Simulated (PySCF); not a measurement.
Gas-phase reaction: 2 H₂SiNH → N₂H₂ + H₂ + 2 SiH

Computed with PySCF and rigid-rotor harmonic-oscillator thermochemistry at 1 bar. † marks an energy on the PBE0/def2-TZVP geometry and frequencies. MP2 and CCSD(T) freeze the core. Open shells (unrestricted): SiH (multiplicity 2, electronic degeneracy 4); the rest are closed-shell singlets. Spin-orbit splitting is ignored; it lowers the true energy and changes the entropy of SiH. H₂SiNH: computed as isolated molecules; such fragments, hydroxides, amides, oligomers or adducts are transient or little studied in the gas. MP2 isn't extrapolated to the basis-set limit; its ΔH°(298 K) is 581.2 kJ in def2-SVP and 653.5 kJ in def2-TZVPP. CCSD(T) isn't extrapolated to the basis-set limit; its ΔH°(298 K) is 524.5 kJ in def2-SVP and 587.9 kJ in def2-TZVPP. The harmonic model lacks anharmonicity and excited electronic states, which grow with temperature; levels with a mode under 35 cm⁻¹ are left out. Warning, large T1 diagnostic: SiH (CCSD(T)/def2-TZVPP†).

ΔH° and ΔS° at 298 K: BLYP/def2-TZVP† 576 kJ, 254 J/K; CCSD(T)/def2-TZVPP† 588 kJ, 254 J/K; HF/def2-TZVP† 457 kJ, 254 J/K; MP2/def2-SVP† 581 kJ, 254 J/K.

Problem. With the heat capacities included, give log10 K (1 bar) at 500, 600, 1000, 1600, 2000 K from BLYP/def2-TZVP†, CCSD(T)/def2-TZVPP†, HF/def2-TZVP†, MP2/def2-SVP†.

Solution. 
| T (K) | BLYP/def2-TZVP† | CCSD(T)/def2-TZVPP† | HF/def2-TZVP† | MP2/def2-SVP† |
|---|---|---|---|---|
| 500 | -46.8 | -48.1 | -34.4 | -47.4 |
| 600 | -36.8 | -37.8 | -26.4 | -37.3 |
| 1000 | -16.8 | -17.4 | -10.6 | -17.1 |
| 1600 | -5.7 | -6.1 | -1.8 | -5.9 |
| 2000 | -2.0 | -2.4 | 1.1 | -2.2 |
